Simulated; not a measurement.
# TaBr2 (1T sheet): how robust is the cRPA U?

Wanted: the sensitivity and cost of U and J for TaBr2 (1T sheet).

Calculated with an electronic-structure code; constrained RPA on PBE, plane waves, PAW.

### 1. The starting structure

The cell holds 3 atoms: 1 Ta and 2 Br. Its edges and angles: a = 3.312 Å, b = 3.312 Å, c = 30.253 Å, α = 90.0°, β = 90.0°, γ = 120.0°. Vacuum lies along c.

The structure was relaxed with PBE. The structure was generated from a model, not taken from a measurement. The runs that relaxed it are not among those shown. The program's search for lower electronic states was switched off, so nothing shows that the state found is the lowest. Spin-orbit coupling is left out unless a step names it. The default PAW set here is soft_2. Its files were made with PBE. The Coulomb interaction is cut off across the vacuum.

### 2. Base: Ta t2g, bands v2 to c1, 6×6×1 mesh, medium accuracy

Constrained RPA screens the interaction with every transition except those inside the target bands, which a later many-body model would treat itself.

The input, input.yaml:

```yaml
crystal:
  lattice:
    - [0.0, 2.3421092, 2.3421092]
    - [2.3421092, -2.3421092, 0.0]
    - [17.46662, 17.46662, -17.46662]
  atoms:
    - { symbol: Ta, position: [0.0, 0.0, 0.3177617107] }
    - { symbol: Br, position: [0.3333333333, 0.6666666667, 0.3805448197] }
    - { symbol: Br, position: [0.6666666667, 0.3333333333, 0.2549786017] }
  periodic: [true, true, false]
kpoints:
  mp_grid: { grid: [12, 12, 1] }
hamiltonian:
  xc: pbe
scf:
  occupations: { method: gaussian, width: 0.08 }
  n_extra_bands: 19
  max_iter: 150
  lower_state_search: "off"
output:
  crpa:
    kmesh: [6, 6, 1]
    target_bands: [v2, c1]
    projections: [{ species: Ta, l: d, shell: 5, orbitals: [dxz, dyz, dxy] }]
  local_orbitals:
    kmesh: [12, 12, 1]
    orbitals: [{ species: Ta, l: d, shell: 5, orbitals: [dxz, dyz, dxy] }]
    window: { bands: [v2, c1] }
    seedname: lo
```

Started as:

```console
$ dft run input.yaml --threads 4 --pin off --max-ram 14745MiB --backend cpu --events-out ev --progress --plain --runs-dir out
```

Numbers of over 12 decimals in the logs are rounded to 6 here.

What it wrote:

```text
Warning: crystal.periodic: the lattice vector that does not repeat stood 0.000° off the slab's normal, 30.253 Å along it as the deck builds it. The run solves the slab on a vector along the normal, 31.398 Å long, with every atom where it was (on the deck's vector they left 26.45 Å outside them, and the widest stretch free of ions among them is 1.90 Å). A fractional position that the run reports is one of the run's ce [...]
crystal.periodic: the lattice vector that does not repeat stood 0.000° off the slab's normal, 30.253 Å along it as the deck builds it. The run solves the slab on a vector along the normal, 31.398 Å long, with every atom where it was (on the deck's vector they left 26.45 Å outside them, and the widest stretch free of ions among them is 1.90 Å). A fractional position that the run reports is one of the run's cell, which [...]
scf.n_extra_bands = 19 over 14 filled bands (N_el = 27.0): the run solves 33 bands
Engine: dft, aarch64-unknown-linux-gnu
Pseudopotentials: kind: paw
Pseudopotential: Ta, paw, valence charge 13, recommended cutoff 420 eV (normal), Ta.paw
Pseudopotential: Br, paw, valence charge 7, recommended cutoff 420 eV (normal), Br.paw
Functional definition: PBE
  parameter kappa = 0.804
  parameter beta = 0.066725
  exchange = pbe_x(kappa = kappa, mu = beta*pi^2/3)
  correlation = pbe_c(beta = beta)
Crystal: 3 atoms, lattice volume = 298.312 Å³
Basis set: ecut = 420 eV, 5901 PW (Γ)
Bands: 33, of which v1, the nominal top of the filled ones, is band 14 counted from 1 (13 counted from 0)
Symmetry: 12 space group operations
Space group: P-3m1 (ITA 164), of the structure as read, at distance tolerance 6.7e-5 Å
k-points: 19 of 144
Non-local potential: Ta, projectors of the file, l = 0: 3, l = 1: 2, l = 2: 2, l = 3: 1
Non-local potential: Br, projectors of the file, l = 0: 2, l = 1: 2, l = 2: 2
PAW form: soft (Blöchl's): semilocal exchange-correlation on the pseudo side does not see the compensation charge
PAW one-centre angular grid: Ta, 590 points (default); XC on 64 Gauss nodes
PAW one-centre angular grid: Br, 110 points (default); XC on 64 Gauss nodes
Initial density: superposition of atomic densities (neutral atoms: chi_scale 0, normalization atom), corrected by the library's trained network
Initial wavefunctions: pseudopotential atomic-orbital guess
Functional: x = pbe(κ = 0.804, μ = 0.219515), c = pbe(β = 0.066725)
SCF iter   1: F=—  HF=-15499.835676 eV  |F-HF|=—  |Δ(HF+E_count)|=         —  Δρ=1.73e-3  dr2=8.22e-3  ethr=1.77e-3  ⟨swp⟩=12.6  Hψ=5537  notcnv=0  defer=128
preconditioner: auto → LDOS  [insulator: Δε(μ)=0.088 eV  Ē_g=13.811 eV  σ=0.080 eV  W_gap=0.56  n_scr=18 (ndim 8)  ℏωp=9.4 eV  f_vac=0.751  D(μ)=1.09/eV (n_scr^D=8)  ε∞_Penn≈1.5  β→1.0]
[...]
SCF iter   5: F=—  HF=-15499.841064 eV  |F-HF|=—  |Δ(HF+E_count)|=   4.51e-6  Δρ=1.32e-5  dr2=3.22e-7  ethr=6.05e-8  ⟨swp⟩=3.5  Hψ=837  notcnv=0  defer=258
SCF iter   6: F=-15499.841064 eV  HF=-15499.841064 eV  |F-HF|=5.08e-8  |Δ(HF+E_count)|=   5.05e-7  Δρ=3.18e-6  dr2=3.64e-8  ethr=3.70e-10  ⟨swp⟩=22.5  Hψ=6258  notcnv=0
SCF 1 converged in 6 iterations: F = -15499.841064 eV  dr2 = 3.64e-8
[...]
NSCF: frozen V_eff on 22 k-points
NSCF: frozen V_eff on 7 k-points
[...]
cRPA screening: q 1/36
cRPA screening: q 2/36
cRPA screening: q 8/36 (q-point 3)
cRPA screening: q 14/36 (q-point 4)
cRPA screening: q 17/36 (q-point 8)
cRPA screening: q 23/36 (q-point 9)
cRPA screening: q 35/36 (q-point 15)
SCF converged after 6 iterations
Free energy (F): -15499.841064 eV
Harris-Foulkes:  -15499.841064 eV  (|F-HF|=5.08e-8)
Internal energy: -15499.837607 eV  (E = F + TS)
E sigma→0 (E₀):  -15499.839336 eV
Entropy (-TS):   -0.003457 eV (-1.152 meV/atom)
Fermi energy:    -3.613214 eV
--- Per-component energies (eV) ---
  E_band       = -586.143672
  E_kinetic    = 634.455595
  E_local      = -43875.877372  (includes V_loc(G=0)·N_el)
  E_nonlocal   = 155.095138
  E_hartree    = 21523.769659
  E_xc         = -747.159525
  E_vxc        = -411.061880  (∫ρ·V_xc dr)
  E_paw        = -12890.074158  (= ΣΔE_a)
  E_vpaw       = -136.308913  (= ΣTr[D̂ρ^β])
  E_aug_tail   = 0.000135  (compensation charges beyond the density's cutoff)
  E_ewald      = 19699.952921
  E_smearing   = -0.003457  (= −TS)
  E_closure    = -0.000000  (closes the sum)
  Σ components = -15499.841064   (vs F -15499.841064, Δ=0.00e0)
--- Band table (eV; the first three rows and the last of 19) ---
  k-point 0: bands = [... 10 lower, -6.1366, -6.1366, -5.5985, -3.5673, -3.5673, -1.8001, -1.8001, -1.5618, ... 15 higher]
  k-point 1: bands = [... 10 lower, -6.7678, -6.2976, -5.4681, -3.6769, -3.4114, -1.9876, -1.7518, -1.2108, ... 15 higher]
  k-point 2: bands = [... 10 lower, -7.4363, -6.6320, -5.2690, -3.9263, -3.0195, -2.1266, -1.6235, -0.5864, ... 15 higher]
  k-point 18: bands = [... 10 lower, -9.0981, -9.0981, -3.6493, -3.6493, -1.9136, -1.0947, -1.0947, 0.0067, ... 15 higher]
  the weakly bound empty levels are not read free of the cell's end (no_gap_told)
--- cRPA (band scheme, projected local orbitals): target bands 13..15 (1-based), 3 Wannier function(s), 6×6×1 mesh, 30 bands' worth read of 35 solved, ecut_chi 136.0 eV, v(q+G=0) probe_charge, pair densities all_electron ---
  χ-basis size per q: N_G = 1053..1101
  window electrons = 3.0000, filled by tetrahedron_uncorrected; constrained ε̄⁻¹(q = 0, 0) head = 0.648004; min gauge Gram eig = 0.2998
  Kanamori averages over each shell's own Wannier functions (sites counted from 0, functions from 1):
    Site 0, 5D, 3 of 5 d orbitals (Wannier functions 1, 2, 3; wannier90's mr 2, 3, 5):
      screened: U = 2.5507 eV, U' = 2.1478 eV, J = 0.1705 eV
      screened, to within: U = 5.1e-3 eV, U' = 5.1e-3 eV, J = 3.4e-4 eV
      bare: V = 7.9506 eV, V' = 7.3400 eV, J = 0.2559 eV
  Hermiticity witness max|P − P†| over intra, direct and exchange elements: 3.55e-15 eV (screened), 2.46e-17 eV (bare)
  Reality witness max|Im| over intra, direct and exchange elements: 7.18e-17 eV (screened), 6.44e-17 eV (bare)
```

Run time: 76 s. Hardware: 4 threads of Arm Neoverse V1, shared host; peak memory 1.7 GiB.

This step gave:

```yaml
u: 2.551 eV
u_prime_inter_orbital: 2.148 eV
j: 0.1705 eV
bare_v: 7.951 eV
bare_j: 0.2559 eV
stated_bound_on_u: 0.005065 eV
u_over_bare_v: 0.3208
electrons_in_the_window: 3.000
head_of_the_constrained_inverse_dielectric_matrix: 0.6480
least_eigenvalue_of_the_projection_s_overlap: 0.2998
target_functions: 3
bands_in_the_sums: 30
r_m_s_miss_of_the_model_bands: 0.009763 eV
width_of_the_target_bands: 4.707 eV
weight_of_the_projected_orbitals_in_the_window: 0.7722
```

On the Ta t2g shell, screening brings the on-site interaction from 8.0 eV down to U = 2.55 eV.

### 3. Changed: 9×9×1 mesh

Changes to input.yaml since step 2:

```diff
@@ -21,9 +21,4 @@
   crpa:
-    kmesh: [6, 6, 1]
+    kmesh: [9, 9, 1]
     target_bands: [v2, c1]
     projections: [{ species: Ta, l: d, shell: 5, orbitals: [dxz, dyz, dxy] }]
-  local_orbitals:
-    kmesh: [12, 12, 1]
-    orbitals: [{ species: Ta, l: d, shell: 5, orbitals: [dxz, dyz, dxy] }]
-    window: { bands: [v2, c1] }
-    seedname: lo
```

What it wrote:

```text
[...]
Crystal: 3 atoms, lattice volume = 298.312 Å³
Basis set: ecut = 420 eV, 5901 PW (Γ)
Bands: 33, of which v1, the nominal top of the filled ones, is band 14 counted from 1 (13 counted from 0)
Symmetry: 12 space group operations
[...]
k-points: 19 of 144
[...]
SCF iter   1: F=—  HF=-15499.835676 eV  |F-HF|=—  |Δ(HF+E_count)|=         —  Δρ=1.73e-3  dr2=8.22e-3  ethr=1.77e-3  ⟨swp⟩=12.6  Hψ=5537  notcnv=0  defer=128
[...]
SCF iter   6: F=-15499.841064 eV  HF=-15499.841064 eV  |F-HF|=5.08e-8  |Δ(HF+E_count)|=   5.05e-7  Δρ=3.18e-6  dr2=3.64e-8  ethr=3.70e-10  ⟨swp⟩=22.5  Hψ=6258  notcnv=0
SCF 1 converged in 6 iterations: F = -15499.841064 eV  dr2 = 3.64e-8
[...]
NSCF: frozen V_eff on 12 k-points
[...]
cRPA screening: q 1/81
cRPA screening: q 2/81
cRPA screening: q 8/81 (q-point 3)
cRPA screening: q 14/81 (q-point 4)
[...]
Internal energy: -15499.837607 eV  (E = F + TS)
E sigma→0 (E₀):  -15499.839336 eV
Entropy (-TS):   -0.003457 eV (-1.152 meV/atom)
Fermi energy:    -3.613214 eV
[...]
--- Band table (eV; the first three rows and the last of 19) ---
  k-point 0: bands = [... 10 lower, -6.1366, -6.1366, -5.5985, -3.5673, -3.5673, -1.8001, -1.8001, -1.5618, ... 15 higher]
  k-point 1: bands = [... 10 lower, -6.7678, -6.2976, -5.4681, -3.6769, -3.4114, -1.9876, -1.7518, -1.2108, ... 15 higher]
  k-point 2: bands = [... 10 lower, -7.4363, -6.6320, -5.2690, -3.9263, -3.0195, -2.1266, -1.6235, -0.5864, ... 15 higher]
  k-point 18: bands = [... 10 lower, -9.0981, -9.0981, -3.6493, -3.6493, -1.9136, -1.0947, -1.0947, 0.0067, ... 15 higher]
  the weakly bound empty levels are not read free of the cell's end (no_gap_told)
[...]
χ-basis size per q: N_G = 1053..1101
[...]
Site 0, 5D, 3 of 5 d orbitals (Wannier functions 1, 2, 3; wannier90's mr 2, 3, 5):
      screened: U = 2.5100 eV, U' = 2.1140 eV, J = 0.1673 eV
      screened, to within: U = 4.9e-3 eV, U' = 4.9e-3 eV, J = 3.3e-4 eV
      bare: V = 7.8334 eV, V' = 7.2323 eV, J = 0.2508 eV
[...]
[key lines of the parts left out:]
SCF converged after 6 iterations
Free energy (F): -15499.841064 eV
```

It took 4.2 min on 4 threads; peak memory 1.8 GiB; 16 min of CPU time.

Numbers from this step:

| Quantity | Value |
| --- | --- |
| U | 2.510 eV |
| U prime (inter-orbital) | 2.114 eV |
| J | 0.1673 eV |
| bare V | 7.833 eV |
| bare J | 0.2508 eV |
| stated bound on U | 0.004890 eV |
| U over bare V | 0.3204 |
| electrons in the window | 3.000 |
| head of the constrained inverse dielectric matrix | 0.6719 |
| least eigenvalue of the projection's overlap | 0.2295 |
| target functions | 3 |
| bands in the sums | 30 |
| width of the target bands | 4.707 eV |
| weight of the projected orbitals in the window | 0.7722 |

On the Ta t2g shell, screening brings the on-site interaction from 7.8 eV down to U = 2.51 eV.

### 4. Changed: 3×3×1 mesh

Changes to input.yaml since step 3:

```diff
@@ -21,3 +21,3 @@
   crpa:
-    kmesh: [9, 9, 1]
+    kmesh: [3, 3, 1]
     target_bands: [v2, c1]
```

What it wrote:

```text
[...]
Crystal: 3 atoms, lattice volume = 298.312 Å³
Basis set: ecut = 420 eV, 5901 PW (Γ)
Bands: 33, of which v1, the nominal top of the filled ones, is band 14 counted from 1 (13 counted from 0)
Symmetry: 12 space group operations
[...]
k-points: 19 of 144
[...]
the weakly bound empty levels are not read free of the cell's end (no_gap_told)
[...]
χ-basis size per q: N_G = 1060..1101
[...]
Site 0, 5D, 3 of 5 d orbitals (Wannier functions 1, 2, 3; wannier90's mr 2, 3, 5):
      screened: U = 3.0783 eV, U' = 2.5109 eV, J = 0.2467 eV
      screened, to within: U = 6.4e-3 eV, U' = 6.4e-3 eV, J = 5.5e-4 eV
      bare: V = 9.9289 eV, V' = 9.1224 eV, J = 0.3577 eV
[...]
[key lines of the parts left out:]
SCF converged after 6 iterations
Free energy (F): -15499.841064 eV
Fermi energy:    -3.613214 eV
```

Run time: 29 s. Hardware: 4 threads; peak memory 1.6 GiB; 1.8 min of CPU time.

Numbers from this step:

```
U                                                 : 3.078 eV
U prime (inter-orbital)                           : 2.511 eV
J                                                 : 0.2467 eV
bare V                                            : 9.929 eV
bare J                                            : 0.3577 eV
stated bound on U                                 : 0.006391 eV
U over bare V                                     : 0.3100
electrons in the window                           : 3.000
head of the constrained inverse dielectric matrix : 0.5658
least eigenvalue of the projection's overlap      : 0.6645
target functions                                  : 3
bands in the sums                                 : 30
width of the target bands                         : 4.707 eV
weight of the projected orbitals in the window    : 0.7722
```

On the Ta t2g shell, screening brings the on-site interaction from 9.9 eV down to U = 3.08 eV.

### 5. Changed: smooth pair densities

Changes to input.yaml since step 4:

```diff
@@ -21,4 +21,5 @@
   crpa:
-    kmesh: [3, 3, 1]
+    kmesh: [6, 6, 1]
     target_bands: [v2, c1]
     projections: [{ species: Ta, l: d, shell: 5, orbitals: [dxz, dyz, dxy] }]
+    pair_densities: pseudo
```

What it wrote:

```text
[...]
Crystal: 3 atoms, lattice volume = 298.312 Å³
Basis set: ecut = 420 eV, 5901 PW (Γ)
Bands: 33, of which v1, the nominal top of the filled ones, is band 14 counted from 1 (13 counted from 0)
Symmetry: 12 space group operations
[...]
k-points: 19 of 144
[...]
the weakly bound empty levels are not read free of the cell's end (no_gap_told)
[...]
χ-basis size per q: N_G = 1053..1101
[...]
Site 0, 5D, 3 of 5 d orbitals (Wannier functions 1, 2, 3; wannier90's mr 2, 3, 5):
      screened: U = 2.5625 eV, U' = 2.1496 eV, J = 0.1749 eV
      screened, to within: U = 2.0e-3 eV, U' = 2.0e-3 eV, J = 1.9e-4 eV
      screened, sum over states alone: U = 2.7257 eV, U' = 2.2365 eV, J = 0.2036 eV
      bare: V = 7.9506 eV, V' = 7.3400 eV, J = 0.2559 eV
[...]
[key lines of the parts left out:]
SCF converged after 6 iterations
Free energy (F): -15499.841064 eV
Fermi energy:    -3.613214 eV
```

Run time: 59 s. Hardware: 4 threads; peak memory 1.6 GiB; 3.7 min of CPU time.

Numbers from this step:

| Property | Result |
| --- | --- |
| U | 2.563 eV |
| U prime (inter-orbital) | 2.150 eV |
| J | 0.1749 eV |
| bare V | 7.951 eV |
| bare J | 0.2559 eV |
| stated bound on U | 0.001998 eV |
| U over bare V | 0.3223 |
| electrons in the window | 3.000 |
| head of the constrained inverse dielectric matrix | 0.6487 |
| least eigenvalue of the projection's overlap | 0.2998 |
| target functions | 3 |
| bands in the sums | 30 |
| width of the target bands | 4.707 eV |
| weight of the projected orbitals in the window | 0.7722 |

On the Ta t2g shell, screening brings the on-site interaction from 8.0 eV down to U = 2.56 eV.

### 6. Changed: sums over states

Changes to input.yaml since step 5:

```diff
@@ -24,2 +24,4 @@
     projections: [{ species: Ta, l: d, shell: 5, orbitals: [dxz, dyz, dxy] }]
-    pair_densities: pseudo
+    accuracy: sum_over_states
+    n_empty_bands: 56
+    ecut_chi: 70
```

What it wrote:

```text
[...]
Crystal: 3 atoms, lattice volume = 298.312 Å³
Basis set: ecut = 420 eV, 5901 PW (Γ)
Bands: 33, of which v1, the nominal top of the filled ones, is band 14 counted from 1 (13 counted from 0)
Symmetry: 12 space group operations
[...]
k-points: 19 of 144
[...]
χ-basis size per q: N_G = 379..408
[...]
U and J over all bands: no bound (output.crpa.accuracy: sum_over_states); those below are of the sums over the bands read on the sphere of ecut_chi, with what the atoms add
[...]
Site 0, 5D, 3 of 5 d orbitals (Wannier functions 1, 2, 3; wannier90's mr 2, 3, 5):
      screened: U = 2.5917 eV, U' = 2.1493 eV, J = 0.1864 eV
      bare: V = 7.9506 eV, V' = 7.3400 eV, J = 0.2559 eV
[...]
[key lines of the parts left out:]
SCF converged after 6 iterations
Free energy (F): -15499.841064 eV
Fermi energy:    -3.613214 eV
```

Wall time 14 s (4 threads); peak memory 0.79 GiB; 51 s of CPU time.

This variant gives U = 2.59 eV against 2.55 eV. It is a finite sum over empty states with no bound on its error and stays out of the table below.

(Part 1 of 2 ends here.)

[Paths, hosts, dates, memory and timing lines, banners, echoed tables and standing remarks are left out of the program output.]

[Logs are printed without paths, hosts, clocks, repeated set-up lines and the standing remarks that a program may print on its own settings, such as how far it seeks lower states.]

[Runs of the session that timed out or met a known fault of the program may be left out.]

[Hosts, paths, dates, database ids (printed as entryN), source tags and the programs' standing remarks are cut or masked in the printed files.]
